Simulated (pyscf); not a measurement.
Cl–GeH(Cl)–Cl + ammonia (NH₃) → H₂N–Ge(Cl)(Cl)–Cl + hydrogen (H₂), a four-centre exchange (singlet surface; Ge–H, H–N broken, Ge–N, H–H formed). Structures and frequencies: ωB97X-D3(BJ)/def2-SVP in PySCF. Energies in kJ/mol from the separated reactants.

Small-basis levels: PySCF, no dispersion term, spherical d functions. AM1 to PM7: differences of heats of formation from MOPAC. GFN2-xTB: tblite. Cost: rough CPU time at the saddle relative to B3LYP/6-31G*+LANL2DZ, from one job on a shared machine.

```json
[
 {"level": "HF/3-21G", "barrier": "174.2", "reaction energy": "-71.5", "cost": "0.09"},
 {"level": "HF/6-31G*+LANL2DZ", "barrier": "284.9", "reaction energy": "+6.3", "cost": "0.1"},
 {"level": "SVWN5/6-31G*+LANL2DZ", "barrier": "101.4", "reaction energy": "-20.6", "cost": "0.9"},
 {"level": "B3LYP/STO-3G", "barrier": "164.4", "reaction energy": "-48.9", "cost": "0.7"},
 {"level": "B3LYP/3-21G", "barrier": "89.3", "reaction energy": "-88.2", "cost": "0.9"},
 {"level": "B3LYP/LANL2DZ", "barrier": "154.2", "reaction energy": "-23.8", "cost": "0.6"},
 {"level": "M06-2X/6-31G*+LANL2DZ", "barrier": "171.9", "reaction energy": "-28.7", "cost": "2"},
 {"level": "B3LYP/6-311+G**+LANL2DZ", "barrier": "206.4", "reaction energy": "+17.0", "cost": "1"},
 {"level": "B3LYP/def2-SVP", "barrier": "185.9", "reaction energy": "+5.4", "cost": "1"},
  {"level": "GFN2-xTB", "barrier": "194.5", "reaction energy": "+21.1", "cost": "–"},
  {"level": "PM3", "barrier": "[?]", "reaction energy": "-134.1", "cost": "–"},
  {"level": "PM7", "barrier": "93.4", "reaction energy": "-160.9", "cost": "–"},
 {"level": "ωB97M-D3(BJ)/def2-TZVP", "barrier": "[?]", "reaction energy": "+3.1", "cost": "–"}
]
```

Problem. What belongs in the gaps?

Solution. 
- PM3, barrier: 140.1
- ωB97M-D3(BJ)/def2-TZVP, barrier: 189.9

Against the last row the barrier runs from -100.6 (B3LYP/3-21G) to +95.0 kJ/mol (HF/6-31G*+LANL2DZ). ωB97M-D3(BJ)/def2-TZVP has limits of its own. On the reactant side the descent ends in a complex (not fully relaxed), 25.5 kJ/mol under the separated species and 210.9 kJ/mol under the saddle at ωB97X-D3(BJ)/def2-TZVP. At the saddle there is also a short Ge–H contact that neither side keeps. One saddle was located; it need not be the lowest between these sides. In the def2 sets elements up to Kr have no core potential.
